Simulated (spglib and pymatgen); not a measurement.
Space group Cmmm (No. 65); a = 4.9491 Å, b = 8.3236 Å, c = 3.9790 Å, α = β = γ = 90.00°

```
atom  site  symmetry       x       y       z
----  ----  --------  ------  ------  ------
Ho      2a       mmm  0.0000  0.0000  0.0000
Al      2c       mmm  0.0000  0.5000  0.5000
Ni      4i       m2m  0.0000  0.3315  0.0000
Ni      4f     ..2/m  0.2500  0.2500  0.5000
```

Generate every atomic position in the conventional cell.

12 atoms, in fractional coordinates:

```json
[
 {"atom": "Ho", "x": "0.0000", "y": "0.0000", "z": "0.0000"},
 {"atom": "Ho", "x": "0.5000", "y": "0.5000", "z": "0.0000"},
 {"atom": "Al", "x": "0.0000", "y": "0.5000", "z": "0.5000"},
 {"atom": "Al", "x": "0.5000", "y": "0.0000", "z": "0.5000"},
 {"atom": "Ni", "x": "0.0000", "y": "0.3315", "z": "0.0000"},
 {"atom": "Ni", "x": "0.0000", "y": "0.6685", "z": "0.0000"},
 {"atom": "Ni", "x": "0.5000", "y": "0.1685", "z": "0.0000"},
 {"atom": "Ni", "x": "0.5000", "y": "0.8315", "z": "0.0000"},
 {"atom": "Ni", "x": "0.2500", "y": "0.2500", "z": "0.5000"},
 {"atom": "Ni", "x": "0.2500", "y": "0.7500", "z": "0.5000"},
 {"atom": "Ni", "x": "0.7500", "y": "0.2500", "z": "0.5000"},
 {"atom": "Ni", "x": "0.7500", "y": "0.7500", "z": "0.5000"}
]
```

Structure: Materials Project mp-1223899, relaxed with DFT. (spglib and pymatgen; tolerance 0.01 Å.)
